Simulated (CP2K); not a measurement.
Consider aminoketene at its PBE geometry (Å).

```xyz
7

N    -1.1584   -0.1403    0.0696
C     0.0816    0.5477   -0.2150
C     1.2585   -0.0354   -0.0206
O     2.2870   -0.5876    0.1562
H    -1.2507   -1.0156   -0.4458
H    -1.2810   -0.3336    1.0639
H     0.0630    1.5648   -0.6083
```

Method: CP2K XAS_TDP, all-electron GAPW, PBEh(45%), aug-cc-pVDZ, TDA, GW2X-corrected core level, no relativity.

Question: Predict the bright core excitations at the N K edge.

Leading lines: N1 402.44 eV. The leading line of an atom is its first one with 35 % of the strongest within 2.5 eV of its lowest line over the strength cut. Core ionisation energies at this level: N1 406.41 eV.

The first six lines of each atom with a strength over 0.0015:

| atom | energy (eV) | states | strength, one atom | above the computed threshold |
| --- | --- | --- | --- | --- |
| N1 (bonded to C and 2 H) | 402.44 | 1 | 0.0147 |  |
|  | 403.77 | 1 | 0.0153 |  |
|  | 404.42 | 1 | 0.0214 |  |
|  | 405.54 | 1 | 0.0021 |  |
|  | 405.71 | 1 | 0.0058 |  |
|  | 406.90 | 1 | 0.0080 | yes |

Lines are vertical, at one geometry, with no vibrational structure. GW2X ionisation energies and lines can be off by 1 to 2 eV either way, and a good line position may hide errors that cancel. These values hold no scalar relativity, about 0.2 eV for N 1s. Rydberg lines, and the discretised continuum above threshold, depend on the basis and the box.

Run time: 13 s on 2 threads of Arm Neoverse V1, shared host (CP2K, core-level spectrum, PBEh(45%), all-electron, C2H3NO, 7 atoms, basis aug-cc-pVDZ).

[Banner, clock and machine lines of the logs are left out without a mark of their own.]

[Logs are printed without paths, hosts, clocks, repeated set-up lines and the standing remarks that a program may print on its own settings, such as how far it seeks lower states.]

[Hosts, paths, dates, database ids (printed as entryN), source tags and the programs' standing remarks are cut or masked in the printed files.]
